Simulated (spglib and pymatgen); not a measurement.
Simulated powder pattern, Co Kα, λ = 1.79026 Å (kinematic, ideal powder, no thermal factors, no anomalous dispersion; the 14 strongest lines at most, above 1 %, up to 2θ = 90°):

```tsv
2θ (°)	I/Imax (%)
15.61	12
18.04	11
25.62	12
30.14	3.9
31.52	99
36.55	100
41.05	5.2
45.17	5.6
52.65	70
62.67	41
65.80	24
77.69	11
86.23	18
89.05	34
```

Pick the candidate that matches the pattern.
(A) Rb2NaTlBr6, Fm-3m (No. 225), a = b = c = 11.3917 Å, α = β = γ = 90.00°
(B) Rb2LiYBr6, Fm-3m (No. 225), a = b = c = 11.1007 Å, α = β = γ = 90.00°
(C) Rb2NaYBr6, Fm-3m (No. 225), a = b = c = 11.4175 Å, α = β = γ = 90.00°
(D) Cs2NaYBr6, Fm-3m (No. 225), a = b = c = 11.5119 Å, α = β = γ = 90.00°

C, Rb2NaYBr6, Fm-3m (No. 225), a = b = c = 11.4175 Å, α = β = γ = 90.00°

Other candidates: Cs2NaYBr6, DFT-relaxed, Materials Project mp-571467; Rb2NaTlBr6, DFT-relaxed, Materials Project mp-1114011; Rb2LiYBr6, DFT-relaxed, Materials Project mp-1110706.

Coordinates from mp-1110697 of the Materials Project (computed, not measured). (spglib and pymatgen; tolerance 0.01 Å.)
